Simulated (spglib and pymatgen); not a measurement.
Nd(BRh)₄: one structure

```
CELL_PARAMETERS angstrom
      5.37640     0.00000     0.00000
      0.00000     5.37640     0.00000
      0.00000     0.00000     7.55002
ATOMIC_POSITIONS crystal
  Nd 0.00000 0.00000 0.00000
  Nd 0.50000 0.50000 0.50000
  B  0.50000 0.83149 0.84829
  B  0.66851 0.00000 0.34829
  B  0.50000 0.16851 0.84829
  B  0.33149 0.00000 0.34829
  B  0.00000 0.66851 0.65171
  B  0.16851 0.50000 0.15171
  B  0.00000 0.33149 0.65171
  B  0.83149 0.50000 0.15171
  Rh 0.25127 0.50000 0.85679
  Rh 0.00000 0.75127 0.35679
  Rh 0.74873 0.50000 0.85679
  Rh 0.00000 0.24873 0.35679
  Rh 0.75127 0.00000 0.64321
  Rh 0.50000 0.74873 0.14321
  Rh 0.24873 0.00000 0.64321
  Rh 0.50000 0.25127 0.14321
```

### Question
Convert this structure to an XYZ file.

### Answer

```xyz
18
Lattice="5.3764 0.0000 0.0000 0.0000 5.3764 0.0000 0.0000 0.0000 7.5500" Properties=species:S:1:pos:R:3 pbc="T T T"
Nd     0.0000     0.0000     0.0000
Nd     2.6882     2.6882     3.7750
B      2.6882     4.4704     6.4046
B      3.5942     0.0000     2.6296
B      2.6882     0.9060     6.4046
B      1.7822     0.0000     2.6296
B      0.0000     3.5942     4.9204
B      0.9060     2.6882     1.1454
B      0.0000     1.7822     4.9204
B      4.4704     2.6882     1.1454
Rh     1.3509     2.6882     6.4688
Rh     0.0000     4.0391     2.6938
Rh     4.0255     2.6882     6.4688
Rh     0.0000     1.3373     2.6938
Rh     4.0391     0.0000     4.8562
Rh     2.6882     4.0255     1.0812
Rh     1.3373     0.0000     4.8562
Rh     2.6882     1.3509     1.0812
```

Structure: Materials Project mp-973480, relaxed with DFT. Analysis: spglib and pymatgen, 0.01 Å.
